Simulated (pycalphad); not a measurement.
Effect of Zn content in Al-Zn

Computed with pycalphad from the COST 507 light-alloy database (1999), at 1 atm. These are 1990s assessments: newer ones move some temperatures and phases. Phase fractions are per mole of atoms.

```csv
alloy,liquidus (K),first solid,solidus (K),phases at 550 K
Al-1.15Zn (at.%),929,FCC_A1,923,FCC_A1 1.00
Al-1.53Zn (at.%),927,FCC_A1,919,FCC_A1 1.00
Al-2.29Zn (at.%),925,FCC_A1,912,FCC_A1 1.00
Al-4.59Zn (at.%),916,FCC_A1,892,FCC_A1 1.00
```

FCC_A1 is fcc.
